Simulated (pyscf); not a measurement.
Structures and frequencies: ωB97X-D3(BJ)/def2-SVP in PySCF. Correlated levels are frozen-core, on RHF or UHF. ΔMP2 is the change of the MP2 total energy from the triple- to the quadruple-zeta basis.

SMILES: [NH2][AlH2]
```xyz
6

N     -1.4193    -0.6766    -0.6265
Al    -0.6649     0.5081     0.4559
H     -1.5373    -1.6638    -0.4215
H     -1.7959    -0.4707    -1.5465
H     -0.1302     0.0018     1.8597
H     -0.5661     2.0114    -0.0372
```

Problem. List the bond dissociation enthalpies at 298 K of H₂N–AlH₂ from CCSD(T)/def2-TZVPP + ΔMP2(QZVPP), from the weakest bond up.

Solution. Al–H to [H₂N–AlH]• + H•: 360.1 kJ/mol; Al–N to NH₂• + AlH₂•: 458.1 kJ/mol; H–N to [HN–AlH₂]• + H•: 483.1 kJ/mol. Ring and multiple bonds, and those that leave no two simple radicals, are not listed. The radicals are drawn with the spin at the cut bond; how far it spreads was not checked. [HN–AlH₂]• lies 125.5 kJ/mol over its isomer [H₂N–AlH]•, and others may lie lower still (electronic energy, ωB97M-D3(BJ)). Other isomers of [H₂N–AlH]• were not searched in full and may lie lower. The CCSD(T) − MP2 part came from the unnamed code, without density fitting, on the same reference.
